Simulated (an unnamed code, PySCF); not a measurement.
Molecule: AlH₂ (charge 0, doublet). SMILES: [AlH2]
Geometry: optimised at B3LYP-D3(BJ)/def2-TZVP (unnamed code).

Quantity: vertical ionisation energy (to the singlet state of charge +1; each state is the SCF solution reached for its spin), in eV. Correlated levels leave the core frozen unless marked. Open shells are spin-unrestricted. No spin-orbit coupling. Non-relativistic. CBS(X,Y): correlation extrapolated as X^-3; Hartree-Fock from the larger set. The bracket is a focal-point correction in the basis named.

```tsv
level	program	vertical ionisation energy (eV)
HF/aug-cc-pV(T+d)Z	unnamed code	7.69
HF/def2-QZVPPD	unnamed code	7.70
PBE/def2-TZVPD	unnamed code	7.93
B3LYP/def2-TZVPD	unnamed code	8.00
wB97X-V/def2-TZVPD	unnamed code	7.88
B2PLYP/def2-TZVPD	unnamed code	7.88
MP2/aug-cc-pV(Q+d)Z	unnamed code	7.85
MP2/CBS(aug-cc-pV(T+d)Z,aug-cc-pV(Q+d)Z)	unnamed code	7.85
MP2/CBS(def2-TZVPPD,def2-QZVPPD)	unnamed code	7.85
RI-MP2/aug-cc-pV(T+d)Z	unnamed code	7.83
RI-MP2/CBS(aug-cc-pV(T+d)Z,aug-cc-pV(Q+d)Z)	unnamed code	7.85
CCSD/aug-cc-pV(Q+d)Z	unnamed code	7.85
RI-MP2/CBS(aug-cc-pV(T+d)Z,aug-cc-pV(Q+d)Z)+[CCSD(T)-MP2]/aug-cc-pV(T+d)Z	unnamed code	7.87
RI-MP2/CBS(def2-TZVPPD,def2-QZVPPD)+[CCSD(T)-MP2]/def2-TZVPPD	unnamed code	7.87
CCSD(T)/CBS(aug-cc-pV(T+d)Z,aug-cc-pV(Q+d)Z)	unnamed code	7.87
```

For comparison, minus the highest occupied orbital energy (PySCF): 4.45 eV at BLYP/def2-TZVPD, 5.71 eV at MN15/def2-TZVPD, 4.73 eV at BP86/def2-TZVPD.
